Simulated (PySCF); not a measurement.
Gas-phase reaction: BF₃.NH₃ + BH ⇌ H₂BNH₂ + 3 F + B

Method: PySCF energies (xtb for GFN2) plus ideal-gas RRHO corrections (1 bar). † marks an energy on the PBE0/def2-TZVP geometry and frequencies; other levels use their own. MP2 and CCSD(T) freeze the core. 6-31G* has spherical d functions here. Open shells (unrestricted): F (multiplicity 2), B (multiplicity 2); the rest are closed-shell singlets. GFN2 has no spin-polarisation term. Spin-orbit splitting is ignored; it lowers the true energy and changes the entropy of F, B. B3LYP is the form with VWN-RPA correlation. Adducts (BF₃.NH₃) have no counterpoise correction, and HF, PBE, BLYP, B3LYP and PBE0 lack dispersion. BF₃.NH₃, H₂BNH₂: computed as isolated molecules; such fragments, hydroxides, amides, oligomers or adducts are transient or little studied in the gas. MP2 isn't extrapolated to the basis-set limit. CCSD(T) isn't extrapolated to the basis-set limit.

```tsv
level	ΔH°(298 K), kJ
B3LYP/6-31G*	[?]
CCSD(T)/def2-SVP†	[?]
CCSD(T)/def2-TZVPP†	1510
GFN2-xTB	1507
HF/6-31G*	1097
HF/def2-TZVP†	1097
MP2/def2-TZVPP†	1591
PBE0/def2-TZVP	1500
r2SCAN/def2-TZVP†	[?]
ωB97M-V/def2-TZVP†	1536
ωB97X-V/def2-TZVP†	[?]
```

Task: What belongs in the gaps?

Result: 
- B3LYP/6-31G*, ΔH°(298 K), kJ: 1516
- CCSD(T)/def2-SVP†, ΔH°(298 K), kJ: 1479
- r2SCAN/def2-TZVP†, ΔH°(298 K), kJ: 1519
- ωB97X-V/def2-TZVP†, ΔH°(298 K), kJ: 1519
